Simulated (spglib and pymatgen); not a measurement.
The cell below is in an arbitrary setting: basis, origin, orientation and order of atoms are not standard.

```
CELL_PARAMETERS angstrom
      1.93712     7.11979     3.76264
     -1.93712     7.11979     3.76264
      1.93712    -7.11979     0.00000
ATOMIC_POSITIONS crystal
  Gd 0.54172 0.72534 0.81835
  Gd 0.81576 0.45130 0.27027
  In 0.17874 0.58832 0.04431
  Ni 0.37905 0.38801 0.64369
  Ni 0.97843 0.78863 0.44493
```

Task: Reduce this cell to its standard setting and name the space group.

Result: Orthorhombic, point group mmm, Pearson symbol oS10; the primitive cell holds 5 atoms. Sites, in one of the equivalent choices of origin:

Space group Cmmm (No. 65); a = 3.874 Å, b = 14.240 Å, c = 3.763 Å, α = 90.00°, β = 90.00°, γ = 90.00°

```json
[
 {"atom": "Gd", "site": "4j", "symmetry": "m2m", "x": "0.5000", "y": "0.1370", "z": "0.5000"},
 {"atom": "In", "site": "2a", "symmetry": "mmm", "x": "0.0000", "y": "0.0000", "z": "0.0000"},
 {"atom": "Ni", "site": "4i", "symmetry": "m2m", "x": "0.0000", "y": "0.2003", "z": "0.0000"}
]
```

The structure is the DFT-relaxed one (GGA, GGA+U or r2SCAN) of Materials Project entry mp-1076993. (spglib and pymatgen; tolerance 0.01 Å.)
